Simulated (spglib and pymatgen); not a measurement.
Space group I4/mcm (No. 140); a = 6.4773 Å, b = 6.4773 Å, c = 7.8044 Å, α = 90.00°, β = 90.00°, γ = 90.00°

| atom | site | symmetry | x | y | z |
|---|---|---|---|---|---|
| Pb | 4a | 422 | 0.0000 | 0.0000 | 0.2500 |
| Se | 8h | m.2m | 0.3702 | 0.1298 | 0.0000 |

The cell is strained by -3 % along [111]; perpendicular directions and fractional coordinates are kept.

### Question
Which space group has the crystal after this change?

### Answer
Monoclinic, point group 2/m (order 4, from 16), Pearson symbol mS12. Geometry alone; nothing is said of energy. Sites in one of the equivalent settings:

Space group C2/m (No. 12); a = 7.7068 Å, b = 9.1602 Å, c = 5.8365 Å, α = 90.00°, β = 129.57°, γ = 90.00°

| atom | site | symmetry | x | y | z |
|---|---|---|---|---|---|
| Pb | 4g | 2 | 0.0000 | 0.2500 | 0.0000 |
| Se | 4i | m | 0.1298 | 0.0000 | 0.7596 |
| Se | 4h | 2 | 0.5000 | 0.1298 | 0.5000 |

The structure is the DFT-relaxed one (GGA, GGA+U or r2SCAN) of Materials Project entry mp-982261. By spglib and pymatgen, symprec 0.01 Å.
